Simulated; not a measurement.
Consider the energy of the reaction as written. Reaction: S (Fddd) + Se (P3₁21) + 2 In (I4/mmm) → cell A. The sign is products less reactants.

Cell A: a slab of composition In2SeS, 4 atoms, hexagonal cell of 3.94 Å (13.4 Å²), symmetry P3m1 within 0.02 Å, 5.3 Å thick under 16 Å of vacuum, in-plane vectors held at the given values, so it may be strained; planes from bottom to top: Se | In × 2 | S, its two faces unlike (dipole correction applied); a model cell; spin state with PBE: run without spin, k-point mesh 9×9×1.
```
In2SSe
1.0
    3.94069     0.00000     0.00000
   -1.97034     3.41273     0.00000
    0.00000     0.00000    21.18195
In Se S
2 1 1
Cartesian
  1.97034   1.13758   9.27423
  1.97034   1.13758  12.07081
  0.00000   2.27516   7.93209
  0.00000   2.27516  13.22677
```

Reference: S (Fddd), 32 atoms in the cell, k-point mesh 4×4×4 on the run's own vectors. Conventional cell: a = 10.325 Å, b = 12.697 Å, c = 24.379 Å, α = 90.00°, β = 90.00°, γ = 90.00°.

Reference: Se (P3₁21), 3 atoms in the cell, k-point mesh 12×12×8 on the run's own vectors. Conventional cell: a = b = 4.0658 Å, c = 5.1300 Å, α = β = 90.00°, γ = 120.00°.

Reference: In (I4/mmm), 1 atom in the cell, k-point mesh 24×24×24 on the run's own vectors. Conventional cell: a = 3.3743 Å, b = 3.3743 Å, c = 4.5820 Å, α = 90.00°, β = 90.00°, γ = 90.00°.

Computed with an electronic-structure code (plane waves, PAW), its PAW set soft_1, cutoff 420 eV, 500 eV for r2SCAN. The structures are at rest with PBE+D3(BJ), within the held lattices; other levels are single points on them. HSE06 runs on coarser k-point meshes, mended by the PBE difference between the two meshes. Some cells are metallic or hold partly filled levels, where a hybrid on a coarse mesh is less sure. Neutral cells; Fermi-Dirac smearing of at most 0.10 eV in the solids, energies taken to zero width. The lattices are those relaxed with PBE+D3(BJ) or held as stated, so at other levels the solids can be strained, which adds to the spread. Larger cells are relaxed from a start prepared with the learned potential CHGNet, on a coarser mesh till forces fall under 0.03 eV/Å, which some starts already meet. A dispersion term (D3(BJ), or D4 for r2SCAN) was computed beside these levels and is taken off wherever the name lacks it. Space groups of crystals are read within 0.01 Å. No zero-point or thermal terms. The structures are the rest points that the relaxations reached, not proven lowest. Spin-orbit coupling is left out. No correction for cell size. Cell A has symmetry P3m1 within 0.02 Å and got no random move, so less symmetric positions, which may lie lower, weren't tried.

### Question
What is the computed value (r2SCAN+D4)?

### Answer
-2.57 eV, for S (Fddd) + Se (P3₁21) + 2 In (I4/mmm) → cell A.

### Question
What do the other levels give, and how wide is the spread?

### Answer
```tsv
Level	value (eV)	less r2SCAN+D4
PBE	-2.16	0.41
PBE+D3(BJ)	-1.76	0.81
r2SCAN	-2.74	-0.17
HSE06	-2.62	-0.05
```

The levels shown span 0.98 eV, from r2SCAN (-2.74) to PBE+D3(BJ) (-1.76).

The program is a quantum-chemistry and plane-wave code.
